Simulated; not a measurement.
A self-consistent single point of NaLaS2 (P1, 4 atoms in the cell) with the unnamed code.

Method: HSE06, default PAW files made with PBE (plane waves; the unnamed code).

```yaml
crystal:
  lattice:
    - [4.20197, 0.00000, 0.00000]
    - [0.00000, 4.20197, 0.00000]
    - [0.00000, 0.00000, 5.65561]
  atoms:
    - { symbol: Na, position: [0.00108, 0.00330, 0.99888] }
    - { symbol: La, position: [0.49891, 0.49567, 0.50157] }
    - { symbol: S, position: [0.99850, 0.99796, 0.49917] }
    - { symbol: S, position: [0.50150, 0.50308, 0.00037] }
```

Reference input (self-consistent single point, DFT, HSE06, plane waves, default PAW files made with PBE): basis.ecutwfc = 420 eV; kpoints.mp_grid.grid = 4 4 3; hamiltonian.xc = hse06; hamiltonian.pseudopotentials = {kind: paw} (the program's default PAW files); scf.occupations.method = fixed. This run's input differs from it in these lines:

Input for the unnamed code:
```diff
@@ -11,3 +11,3 @@
 basis:
-  ecutwfc: 420.0
+  ecutwfc: 250.0
 kpoints:
```

Log, with long lists cut:

```
   [... inner SCF lines left out ...]
SCF 1 stopped early in 5 iterations: F = -9546.995835 eV  dr2 = 2.00e-5
Functional: x = pbe(κ = 0.804, μ = 0.2195149727645171) + 0.25 (exact − pbe) at short range (hse, ω = 0.20786987370883472 Å⁻¹), c = pbe(β = 0.06672455060314922); HSE06 as pw.x's `hse` composes it (authors' and Libxc's form: `xc: wpbeh`)
Exchange kernel: α = 0.2500, screened, ω = 0.2079 Å⁻¹, Wigner–Seitz truncation, v(0) = 1038.8917 eV·Å³, q-mesh 4×4×3, nearest image of the exchange supercell L = 16.81 Å, pair-density grid 18×18×24, without the augmentation charges, whose exchange [...]
SCF 2 stopped early in 7 iterations: F = -9553.180084 eV  dr2 = 3.83e-6
hybrid outer 1: dexx = +1.878e-2 eV, tail = 5.78e-5 eV
Exchange kernel: α = 0.2500, screened, ω = 0.2079 Å⁻¹, Wigner–Seitz truncation, v(0) = 1038.8917 eV·Å³, q-mesh 4×4×3, nearest image of the exchange supercell L = 16.81 Å, pair-density grid 18×18×24, without the augmentation charges, whose exchange [...]
SCF 3 converged in 5 iterations: F = -9553.179592 eV  dr2 = 9.71e-10
hybrid outer 2: dexx = +1.514e-6 eV, tail = 2.60e-8 eV, Δε = 4.25e-3 eV (about 1.09e-4 eV left of the loop's levels), ΔF = 7.90e-4 eV/Å (tail 2.72e-4)
the search or the solves at the SCF's close seem to have found levels that the self-consistency loop had missed (the run counts 8) …
hybrid SCF converged: 2 outer / 12 inner (+5 warm-up), last move |dexx| = 1.51e-6 eV, tail = 2.60e-8 eV
Stability not checked (fock_operator)
Free energy (F): -9553.179592 eV
Frozen-core exchange: fock
Internal energy: -9553.179592 eV  (E = F + TS)
E sigma→0 (E₀):  -9553.179592 eV
Fermi energy:    5.373719 eV
--- Forces (eV/Å), atoms counted from 1 ---
   [... lines left out ...]
  atom   4  S     -0.00754705    -0.00713653    -0.00148397
--- Stress (GPa, compression-positive) ---
       -0.500031       0.000719      -0.000852
        0.000719      -0.503415      -0.002339
       -0.000852      -0.002339      -0.401958
  P = ⅓ Tr σ = -0.4685 GPa (-4.685 kbar)
  The stress holds the Pulay correction. Without it, at fixed plane waves, as pw.x and ABINIT print it: P = -7.9222 GPa
```

The run converged, with 17 iterations in all over 3 SCF loops. Against the reference run the free energy rises by 187 meV/atom, the pressure moves little (-0.46 to -0.47 GPa), the largest force hardly changes (0.039 to 0.043 eV/Å) and the gap on the mesh goes from 1.547 to 1.535 eV.

The starting cell comes from a database of computed structures (which also holds hypothetical and non-ambient phases and stackings), without a prior relaxation at this level. Its atoms were displaced at random from the sites of space group no. 123. The unnamed code's pressure includes its estimate of the finite-basis (Pulay) stress. Without the estimate this run gives -7.92 GPa. The cutoff lies below the one recommended for these files.

Cost on one core of a shared machine: roughly 50 s.
